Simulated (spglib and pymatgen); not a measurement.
**HfSnIr in P-62m**

Space group P-62m (No. 189); a = b = 7.2971 Å, c = 3.6968 Å, α = β = 90.00°, γ = 120.00°

```tsv
atom	site	symmetry	x	y	z
Hf	3g	m2m	0.3944	0.3944	0.5000
Sn	3f	m2m	0.0000	0.2676	0.0000
Ir	2c	-6..	0.3333	0.6667	0.0000
Ir	1b	-62m	0.0000	0.0000	0.5000
```

In a 2×2×2 supercell of the conventional cell, repeated periodically, the Ir atom at (0.0000, 0.0000, 0.5000) of the first cell is removed; no atom relaxes.

Question: Which space group has the crystal after this change?

Answer: Hexagonal, point group -6m2 (order 12, from 12), Pearson symbol hP71. Geometry alone; nothing is said of energy. Sites in one of the equivalent settings:

Space group P-62m (No. 189); a = 14.5941 Å, b = 14.5941 Å, c = 7.3936 Å, α = 90.00°, β = 90.00°, γ = 120.00°

```tsv
atom	site	symmetry	x	y	z
Hf	3f	m2m	0.1972	0.1972	0.0000
Hf	3g	m2m	0.1972	0.1972	0.5000
Hf	6j	m..	0.3028	0.5000	0.0000
Hf	6k	m..	0.3028	0.5000	0.5000
Hf	3f	m2m	0.0000	0.3028	0.0000
Hf	3g	m2m	0.6972	0.6972	0.5000
Sn	6i	..m	0.3662	0.3662	0.2500
Sn	12l	1	0.1338	0.5000	0.2500
Sn	6i	..m	0.8662	0.8662	0.2500
Ir	12l	1	0.1667	0.3333	0.2500
Ir	4h	3..	0.3333	0.6667	0.2500
Ir	1b	-62m	0.0000	0.0000	0.5000
Ir	3f	m2m	0.0000	0.5000	0.0000
Ir	3g	m2m	0.5000	0.5000	0.5000
```

Coordinates from mp-1079038 of the Materials Project (computed, not measured). By spglib and pymatgen, symprec 0.01 Å.
